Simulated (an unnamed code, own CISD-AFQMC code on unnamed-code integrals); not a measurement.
H4NSSi, SMILES `[SiH3][N+]S` (lower singlet; Si–N–S–H torsion 0°) (charge 1, multiplicity 1). This singlet lies 0.96 eV below the relaxed triplet at the level composite: frozen-core CCSD(T) with HF/cc-pVQZ and the correlation energy extrapolated as X^-3 from cc-pVTZ and cc-pVQZ, plus CCSDT(Q) minus CCSD(T) in cc-pVDZ // B3LYP-D3(BJ)/def2-TZVP (unnamed code).

Cartesian coordinates (Å):
SMILES: [SiH3][N+]S
```xyz
7

Si    -0.9782     0.0023     0.0816
N      0.6469    -0.7987     0.2292
S      2.0829    -0.4380    -0.0198
H     -1.4491    -0.0876     1.4739
H     -1.6461    -0.9159    -0.8559
H     -0.7488     1.3667    -0.4228
H      2.0923     0.8712    -0.4862
```
Charge +1, spin multiplicity 1.

Frozen-core energies in cc-pVDZ from the unnamed code at a geometry from B3LYP-D3(BJ)/def2-TZVP; the HF reference has <S^2> = 0.00 (restricted, and unstable towards unrestricted orbitals) and the T1 diagnostic is 0.020.

```csv
level,energy (Ha)
HF,-742.89889
MP2,-743.28913
CCSD,-743.33312
```

Q: Estimate the energies of CCSD(T), CCSDT, phaseless AFQMC, CISD trial (own CISD-AFQMC code on the unnamed code integrals; ±0.39 mHa) and CCSDT(Q), and give each level's difference from CCSDT(Q).

A: 
| level | energy (Ha) | difference from CCSDT(Q) (mHa) |
|---|---|---|
| MP2 | -743.28913 | 62.46 |
| CCSD | -743.33312 | 18.47 |
| CCSD(T) | -743.34901 | 2.59 |
| CCSDT | -743.34994 | 1.65 |
| phaseless AFQMC, CISD trial (own CISD-AFQMC code on the unnamed code integrals; ±0.39 mHa) | -743.35043 | 1.16 |
| CCSDT(Q) | -743.35159 | 0.00 |
